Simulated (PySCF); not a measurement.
Gas-phase reaction: 3 BO + 3 BCl3 → 3 BCl2 + B3O3Cl3

Energies from PySCF, thermal terms from the rigid-rotor harmonic-oscillator model, ideal gas at 1 bar. Table values come from the NASA 1993 polynomials. After a fit of one offset per element over all species, the range-separated, M06-2X, PBE0/def2-QZVP and CCSD(T)/def2-TZVPP enthalpies, where run, lie to one side of the table for BO (+18 kJ/mol), BCl2 (+48 kJ/mol), B3O3Cl3 (-33 kJ/mol): a fault of the table's entry, another state or a shared error of the levels is possible; this was not checked at source. † marks an energy on the PBE0/def2-TZVP geometry and frequencies; other levels use their own. MP2 freezes the core. Open shells (unrestricted): BO (multiplicity 2), BCl2 (multiplicity 2); the rest are closed-shell singlets. B3LYP is the form with VWN-RPA correlation. For this reaction the table lies outside the span of B3LYP, M06-2X, MP2, r2SCAN, ωB97M-V, ωB97X-V in their largest bases here; which side is off was not settled. MP2 isn't extrapolated to the basis-set limit; its ΔH°(298 K) is -510.2 kJ in def2-SVP and -529.5 kJ in def2-TZVPP. The harmonic model lacks anharmonicity and excited electronic states, which grow with temperature; levels with a mode under 35 cm⁻¹ are left out. Soft modes under 120 cm⁻¹ make the harmonic entropy rough for B3O3Cl3. The table's entry may be an old estimate for BO, BCl2, B3O3Cl3 (not checked at source).

log10 K (1 bar standard state):

```
T (K)  table  B3LYP/def2-TZVP†  BLYP/def2-TZVP†  HF/def2-TZVP†  MP2/def2-TZVPP†  PBE/def2-SVP
-----  -----  ----------------  ---------------  -------------  ---------------  ------------
600     43.0              33.6             28.6           36.9             30.9          35.1
1000    20.2              14.2             11.2           16.2             12.6          15.1
1800     5.4               1.5             -0.2            2.6              0.6           2.0
2000     3.5              -0.1             -1.6            0.9             -0.9           0.4
2500     0.3              -2.9             -4.1           -2.1             -3.5          -2.5
```
Ten kJ in ΔG° is worth 0.87 decades in K at 600 K and 0.21 at 2500 K.
